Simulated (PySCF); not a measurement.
Gas-phase reaction: 3 CH3SiCl3 + CH4 ⇌ 3 SiHCl3 + C4H10 (isobutane)

Method: PySCF energies plus ideal-gas RRHO corrections (1 bar). † marks an energy on the PBE0/def2-TZVP geometry and frequencies; other levels use their own. MP2 freezes the core. 6-31G* has spherical d functions here. All species are closed-shell singlets. MP2 isn't extrapolated to the basis-set limit.

| level | ΔH°(298 K), kJ |
|---|---|
| HF/6-31G* | … |
| M06-2X/def2-TZVP† | 177 |
| MP2/def2-SVP† | 155 |
| MP2/def2-TZVPP† | … |
| PBE/def2-SVP | 164 |
| PBE0/def2-SVP† | … |
| PBE0/def2-TZVP | … |
| ωB97X-V/def2-TZVP† | 174 |

Question: Complete the blanks.

Answer: 
- HF/6-31G*, ΔH°(298 K), kJ: 153
- MP2/def2-TZVPP†, ΔH°(298 K), kJ: 183
- PBE0/def2-SVP†, ΔH°(298 K), kJ: 168
- PBE0/def2-TZVP, ΔH°(298 K), kJ: 174
